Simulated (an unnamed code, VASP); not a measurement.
**GaPPt5 in two plane-wave programs**

One calculation is typed for both programs; each brings its own data sets. How far apart do they land? Of the first pair: The cell is taken from a series of runs on this material, whose earlier steps may have relaxed, scaled, displaced or heated it; both programs get it as it stands.

Calculated with the unnamed code; plane waves, with VASP 6.6.1 beside it; BLYP with D3(BJ) and BLYP.

### 1. The starting structure

It takes space group P4/mmm (No. 123, tetragonal). Conventional cell: a = 3.918 Å, b = 3.918 Å, c = 6.885 Å, α = 90.00°, β = 90.00°, γ = 90.00°. Nearest to Ga lie 12 Pt at 2.77 to 2.80 Å. Nearest to P lie 8 Pt at 2.43 Å. Nearest to Pt lie 2 P at 2.43 Å and 6 Pt at 2.77 to 2.80 Å and 2 Ga at 2.80 Å. Nearest to Pt lie 4 Ga at 2.77 Å and 8 Pt at 2.80 Å. Farther neighbours are not listed.

### 2. The unnamed code: relaxation of cell and atoms, BLYP with D3(BJ)

The unnamed code runs on its default PAW (the set named soft_2) files.

The relaxed volume is the usual yardstick between codes: in a stiff, nearly cubic crystal its relative difference is about their pressure difference at one cell divided by the bulk modulus.

Contents of input.yaml:

```yaml
crystal:
  lattice:
    - [3.91763036, 0.0, 0.0]
    - [0.0, 3.91763036, 0.0]
    - [0.0, 0.0, 6.88459791]
  atoms:
    - { symbol: Ga, position: [0.5, 0.5, 0.0] }
    - { symbol: P, position: [0.0, 0.0, 0.5] }
    - { symbol: Pt, position: [0.0, 0.5, 0.28991813] }
    - { symbol: Pt, position: [0.0, 0.5, 0.71008187] }
    - { symbol: Pt, position: [0.5, 0.0, 0.28991813] }
    - { symbol: Pt, position: [0.5, 0.0, 0.71008187] }
    - { symbol: Pt, position: [0.0, 0.0, 0.0] }
kpoints:
  mp_grid: { grid: [8, 8, 6] }
hamiltonian:
  xc: blyp
  dispersion: d3bj
scf:
  occupations: { method: gaussian, width: 0.1 }
output:
  forces: true
  stress: true
  eigenvalues: true
relax:
  adjacent_minimum: "off"
  f_tol: 0.005
  max_steps: 60
  cell: { stress_tol: 0.03 }
```

Started as:

```bash
$ dft run input.yaml --threads 8 --pin off --max-ram 16384MiB --backend cpu --events-out ev --progress --plain --runs-dir out
```

Numbers of over 12 decimals in the logs are rounded to 6 here.

The log of the run:

```text
Engine: dft, aarch64-unknown-linux-gnu
Pseudopotentials: kind: paw
Pseudopotential: Ga, paw, valence charge 13, recommended cutoff 420 eV (normal), Ga.paw
Pseudopotential: P, paw, valence charge 5, recommended cutoff 420 eV (normal), P.paw
Pseudopotential: Pt, paw, valence charge 18, recommended cutoff 420 eV (normal), Pt.paw
Functional definition: BLYP
  parameter beta = 0.0042
  parameter a = 0.04918
  parameter b = 0.132
  parameter c = 0.2533
  parameter d = 0.349
  exchange = b88_x(beta = beta)
  correlation = lyp_c(a = a, b = b, c = c, d = d)
Crystal: 7 atoms, lattice volume = 105.664 Å³
Basis set: ecut = 420 eV, 2087 PW (Γ), exchange–correlation on 54×54×96 points (8 copies of the dense FFT grid, shifted against one another)
Bands: 65, of which v1, the nominal top of the filled ones, is band 54 counted from 1 (53 counted from 0)
Symmetry: 16 space group operations
Space group: P4/mmm (ITA 123), of the structure as read, at distance tolerance 4.7e-5 Å
k-points: 60 of 384
Non-local potential: Ga, projectors of the file, l = 0: 2, l = 1: 2, l = 2: 3, l = 3: 1
Non-local potential: P, projectors of the file, l = 0: 2, l = 1: 2, l = 2: 2
Non-local potential: Pt, projectors of the file, l = 0: 3, l = 1: 2, l = 2: 2, l = 3: 1
PAW form: soft (Blöchl's): semilocal exchange-correlation on the pseudo side does not see the compensation charge
PAW frozen core: Ga, regenerated for the run's functional, and the local potential with it (the file was generated under x = pbe(κ = 0.804, μ = 0.219515), c = pbe(β = 0.066725))
PAW frozen core: P, regenerated for the run's functional, and the local potential with it (the file was generated under x = pbe(κ = 0.804, μ = 0.219515), c = pbe(β = 0.066725))
PAW frozen core: Pt, regenerated for the run's functional, and the local potential with it (the file was generated under x = pbe(κ = 0.804, μ = 0.219515), c = pbe(β = 0.066725))
PAW one-centre angular grid: Ga, 590 points (default); XC on 64 Gauss nodes
PAW one-centre angular grid: P, 110 points (default); XC on 64 Gauss nodes
PAW one-centre angular grid: Pt, 590 points (default); XC on 64 Gauss nodes
Initial density: superposition of atomic densities (neutral atoms: chi_scale 0, normalization atom), corrected by the library's trained network
Initial wavefunctions: pseudopotential atomic-orbital guess
Functional: x = b88, c = lyp
SCF iter   1: F=—  HF=-67310.669401 eV  |F-HF|=—  |Δ(HF+E_count)|=         —  Δρ=1.06e-2  dr2=1.30e-1  ethr=1.77e-3  ⟨swp⟩=5.9  Hψ=14360  notcnv=0  defer=18
preconditioner: auto → Kerker (q_TF=auto, 2.738 Å⁻¹)  [metal: Δε(μ)=0.005 eV  Ē_g=10.286 eV  σ=0.100 eV  W_gap=0.03  n_scr=38 (ndim 8)  ℏωp=29.8 eV  f_vac=0.006  D(μ)=1.02/eV (n_scr^D=2)]
SCF iter   2: F=—  HF=-67310.650871 eV  |F-HF|=—  |Δ(HF+E_count)|=   1.85e-2  Δρ=5.75e-3  dr2=3.87e-2  ethr=1.20e-4  ⟨swp⟩=1.1  Hψ=4506  notcnv=0  defer=36
SCF iter   3: F=—  HF=-67310.644070 eV  |F-HF|=—  |Δ(HF+E_count)|=   6.80e-3  Δρ=1.29e-3  dr2=1.72e-3  ethr=3.59e-5  ⟨swp⟩=2.0  Hψ=5297  notcnv=0  defer=36
SCF iter   4: F=—  HF=-67310.644191 eV  |F-HF|=—  |Δ(HF+E_count)|=   1.20e-4  Δρ=5.63e-4  dr2=2.86e-4  ethr=1.59e-6  ⟨swp⟩=2.0  Hψ=5519  notcnv=0  defer=36
SCF iter   5: F=—  HF=-67310.643893 eV  |F-HF|=—  |Δ(HF+E_count)|=   2.97e-4  Δρ=2.12e-4  dr2=5.47e-5  ethr=2.65e-7  ⟨swp⟩=2.0  Hψ=5507  notcnv=0  defer=36
SCF iter   6: F=—  HF=-67310.643925 eV  |F-HF|=—  |Δ(HF+E_count)|=   3.19e-5  Δρ=6.37e-5  dr2=9.14e-6  ethr=5.06e-8  ⟨swp⟩=2.0  Hψ=5066  notcnv=0  defer=36
SCF iter   7: F=—  HF=-67310.643927 eV  |F-HF|=—  |Δ(HF+E_count)|=   1.26e-6  Δρ=2.50e-5  dr2=2.19e-6  ethr=8.46e-9  ⟨swp⟩=2.0  Hψ=4743  notcnv=0  defer=36
SCF iter   8: F=—  HF=-67310.643927 eV  |F-HF|=—  |Δ(HF+E_count)|=   5.99e-8  Δρ=7.34e-6  dr2=1.92e-7  ethr=2.03e-9  ⟨swp⟩=2.0  Hψ=5069  notcnv=0  defer=36
SCF iter   9: F=-67310.643927 eV  HF=-67310.643927 eV  |F-HF|=7.00e-9  |Δ(HF+E_count)|=   1.80e-8  Δρ=2.21e-6  dr2=1.12e-8  ethr=9.26e-11  ⟨swp⟩=9.5  Hψ=15770  notcnv=0
SCF 1 converged in 9 iterations: F = -67310.643927 eV  dr2 = 1.12e-8
  greatest PAW one-centre occupation: 1.000 electrons in one spin orbital (limit 2), on the Pt atom at site 5 (counted from 0), in its partial waves of l = 0
relax step   1: F+E_penalty+E_count = -67310.64392664 eV  Δ(F+E_penalty+E_count) = +0.000e0 eV  max|allowed force component| = 2.051e-2 eV/Å  Δτ_max = 0.0000 Å  P = +0.497 GPa  Ω = 105.664 Å³  (9 SCF iters, dr2 threshold 1.00e-7 eV, accepted)
[...]
relax step   4: F+E_penalty+E_count = -67310.64521436 eV  Δ(F+E_penalty+E_count) = -4.161e-6 eV  max|allowed force component| = 1.352e-3 eV/Å  Δτ_max = 0.0002 Å  P = -0.011 GPa  Ω = 105.917 Å³  energy of the carried Pulay correction = -9.843e-5 eV  (6 SCF iters, dr2 threshold 2.54e-9 eV, accepted)
[...]
relax step   5: F+E_penalty+E_count = -67310.64530714 eV  Δ(F+E_penalty+E_count) = -9.278e-5 eV  max|allowed force component| = 1.367e-3 eV/Å  Δτ_max = 0.0000 Å  P = -0.011 GPa  Ω = 105.917 Å³  stress off target by 1.31e-2 GPa  SCF on the basis re-selected at this cell (its energy is not comparable with the rows above)  (9 SCF iters)
basis re-selected at this cell: Δ(F+E_penalty+E_count) = -9.278e-5 eV, ΔP = -0.000 GPa vs the last step (what re-selecting the basis moved, of the pressure what is left beyond the Pulay correction that the steps carried, after the strain that the cell walked since its last selection, with what the two solves' SCF thresholds leave and, on support functions, any second-order correction that the steps lacked; it is no m [...]
SCF converged after 9 iterations
Free energy (F): -67310.645307 eV
Harris-Foulkes:  -67310.645307 eV  (|F-HF|=0.00e0)
Internal energy: -67310.640734 eV  (E = F + TS)
E sigma→0 (E₀):  -67310.643021 eV
Entropy (-TS):   -0.004573 eV (-0.653 meV/atom)
Fermi energy:    20.768788 eV
--- Per-component energies (eV) ---
  E_band       = -743.996180
  E_kinetic    = 3397.353920
  E_local      = -10217.704980  (includes V_loc(G=0)·N_el)
  E_nonlocal   = 1447.974145
  E_hartree    = 4049.996743
  E_xc         = -1424.378325
  E_vxc        = -1611.188224  (∫ρ·V_xc dr)
  E_paw        = -49998.872175  (= ΣΔE_a)
  E_vpaw       = -1860.425327  (= ΣTr[D̂ρ^β])
  E_aug_tail   = 0.000801  (compensation charges beyond the density's cutoff)
  E_ewald      = -14555.018792
  E_disp       = -10.721931  (pairwise vdW)
  E_core_change = 0.729860  (= ΣΔE_core)
  E_smearing   = -0.004573  (= −TS)
  E_closure    = -0.000000  (closes the sum)
  Σ components = -67310.645307   (vs F -67310.645307, Δ=0.00e0)
--- Forces (eV/Å), atoms counted from 1 ---
  atom   1  Ga    -0.00000000     0.00000000     0.00000000
  atom   2  P      0.00000000    -0.00000000     0.00000000
  atom   3  Pt    -0.00000000     0.00000000     0.00136651
  atom   4  Pt     0.00000000    -0.00000000    -0.00136651
  atom   5  Pt    -0.00000000     0.00000000     0.00136651
  atom   6  Pt     0.00000000    -0.00000000    -0.00136651
  atom   7  Pt    -0.00000000     0.00000000     0.00000000
  max |Σ_I F_I| component: 1.09e-29 eV/Å
--- Stress (GPa, compression-positive) ---
       -0.013113       0.000000      -0.000000
        0.000000      -0.013113       0.000000
       -0.000000       0.000000      -0.007387
  P = ⅓ Tr σ = -0.0112 GPa (-0.112 kbar)
--- Band table (eV; the first three rows and the last of 60) ---
  k-point 0: bands = [... 50 lower, 19.4815, 19.8836, 19.8836, 20.8482, 20.8894, 22.2715, 22.3750, 24.9063, ... 7 higher]
  k-point 1: bands = [... 50 lower, 19.7886, 20.5796, 20.5796, 20.8485, 20.8891, 21.7476, 22.7116, 24.5036, ... 7 higher]
  k-point 2: bands = [... 50 lower, 20.2419, 20.8491, 20.8885, 21.2087, 21.5916, 21.5916, 23.1033, 23.6744, ... 7 higher]
  k-point 59: bands = [... 50 lower, 18.8159, 19.1843, 19.7839, 20.3254, 21.3564, 21.3564, 21.5384, 21.5384, ... 7 higher]
--- Relaxed structure (4 steps of the walk, 4 accepted, 1 SCFs on fresh bases) ---
  F+E_penalty+E_count = -67310.64530714 eV   max|allowed force component| = 1.367e-3 eV/Å   (the final SCF, on the basis selected at the relaxed cell)
  cell:  # Å, volume = 105.9173 Å³
    - [3.914546, 0, 0]
    - [0, 3.914546, 0]
    - [0, 0, 6.912003]
  atoms:
    - { symbol: Ga, position: [0.5, 0.5, 0] }
    - { symbol: P, position: [0, 0, 0.5] }
    - { symbol: Pt, position: [0, 0.5, 0.290326] }
    - { symbol: Pt, position: [0, 0.5, 0.709674] }
    - { symbol: Pt, position: [0.5, 0, 0.290326] }
    - { symbol: Pt, position: [0.5, 0, 0.709674] }
    - { symbol: Pt, position: [0, 0, 0] }
```

Elapsed: 15 s, on 8 threads of Arm Neoverse V2, shared host; peak memory 0.8 GiB.

In the SCF lines HF is the Harris–Foulkes energy and dr2 the Hartree energy of the density residual, in eV; the loop may stop once dr2 is under the threshold and the program's other checks hold. Hψ counts applications of the Hamiltonian.

(Continued in part 2 of 2.)

[Lines on the potential files, build, host, timing and source positions are cut from VASP's logs without a mark.]

[Logs are printed without paths, hosts, clocks, repeated set-up lines and the standing remarks that a program may print on its own settings, such as how far it seeks lower states.]

[Hosts, paths, dates, database ids (printed as entryN), source tags and the programs' standing remarks are cut or masked in the printed files.]

[VASP runs that did not converge can be left out without a line of their own.]
